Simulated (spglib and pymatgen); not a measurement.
Film: BaFeF4, Cmc2₁ (No. 36), a = 4.3104 Å, b = 14.7815 Å, c = 5.7133 Å, α = β = γ = 90.00°.

Substrate: CaF2, Fm-3m (No. 225), a = b = c = 5.5160 Å, α = β = γ = 90.00°; face (111).

**Question.** How well do low-index faces of BaFeF4 match CaF2 (111)? Give a small common cell within about 3 % in length and 1 % in angle.

**Answer.** One answer among several that fit: lattice matching after Zur and McGill, cells up to 250 Å², about 3 % in length and 1 % in angle, strain as put on the film; geometry alone, chemistry at the interface ignored.

```
film face  film meshes  substrate meshes  area (Å²)  side 1 (Å)  side 2 (Å)  angle (°)  strain 1 (%)  strain 2 (%)
---------  -----------  ----------------  ---------  ----------  ----------  ---------  ------------  ------------
(100)             none                 –          –           –           –          –             –             –
(010)                6                11      144.9       10.32       14.06       87.0          -0.2          -1.8
(001)             none                 –          –           –           –          –             –             –
(110)             none                 –          –           –           –          –             –             –
```

CaF2: Structure: Materials Project mp-2741, relaxed with DFT.

Coordinates from mp-554451 of the Materials Project (computed, not measured). By spglib and pymatgen, symprec 0.01 Å.
